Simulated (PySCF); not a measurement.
Gas-phase reaction: 3 HOF + 5 SiHF ⇌ H3SiOH + 2 SiH2F2 + 2 SiOF2

Method: PySCF energies plus ideal-gas RRHO corrections (1 bar). † marks an energy on the PBE0/def2-TZVP geometry and frequencies; other levels use their own. MP2 and CCSD(T) freeze the core. 6-31G* has spherical d functions here. All species are closed-shell singlets. SiHF, H3SiOH, SiOF2: computed as isolated molecules; such fragments, hydroxides, amides, oligomers or adducts are transient or little studied in the gas. MP2 isn't extrapolated to the basis-set limit. CCSD(T) isn't extrapolated to the basis-set limit.

```
level                ΔH°(298 K), kJ
-------------------  --------------
CCSD(T)/def2-TZVPP†               …
HF/6-31G*                         …
MP2/def2-TZVPP†               -2752
PBE/def2-SVP                  -2330
PBE0/def2-QZVP†                   …
LDA/def2-TZVP†                -2591
```

Task: What belongs in the gaps?

Result: 
- CCSD(T)/def2-TZVPP†, ΔH°(298 K), kJ: -2564
- HF/6-31G*, ΔH°(298 K), kJ: -2546
- PBE0/def2-QZVP†, ΔH°(298 K), kJ: -2547
